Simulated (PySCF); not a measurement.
Gas-phase reaction: 2 SnHCl + 2 H + Cl2 = 2 SnH2Cl2

Method: PySCF energies (xtb for GFN2) plus ideal-gas RRHO corrections (1 bar). † marks an energy on the PBE0/def2-TZVP geometry and frequencies; other levels use their own. CCSD(T) freezes the core. Open shells (unrestricted): H (multiplicity 2); the rest are closed-shell singlets. GFN2 has no spin-polarisation term. Sn: scalar-relativistic def2 core potential, no spin-orbit coupling. SnHCl, SnH2Cl2: computed as isolated molecules; such fragments, hydroxides, amides, oligomers or adducts are transient or little studied in the gas. CCSD(T) isn't extrapolated to the basis-set limit; its ΔH°(298 K) is -835.7 kJ in def2-SVP and -844.3 kJ in def2-TZVPP. The harmonic model lacks anharmonicity and excited electronic states, which grow with temperature; levels with a mode under 35 cm⁻¹ are left out. Soft modes under 120 cm⁻¹ make the harmonic entropy rough for SnH2Cl2.

ΔH° and ΔS° at 298 K: CCSD(T)/def2-TZVPP† -844 kJ, -371 J/K; GFN2-xTB -564 kJ, -363 J/K; HF/def2-TZVP† -753 kJ, -371 J/K.

Task: With the heat capacities included, give log10 K (1 bar) at 800, 1200, 1400, 2000, 2500 K from CCSD(T)/def2-TZVPP†, GFN2-xTB, HF/def2-TZVP†.

Result: 
| T (K) | CCSD(T)/def2-TZVPP† | GFN2-xTB | HF/def2-TZVP† |
|---|---|---|---|
| 800 | 35.6 | 17.8 | 29.6 |
| 1200 | 17.2 | 5.5 | 13.2 |
| 1400 | 12.0 | 2.1 | 8.6 |
| 2000 | 2.6 | -4.1 | 0.2 |
| 2500 | -1.7 | -6.9 | -3.6 |
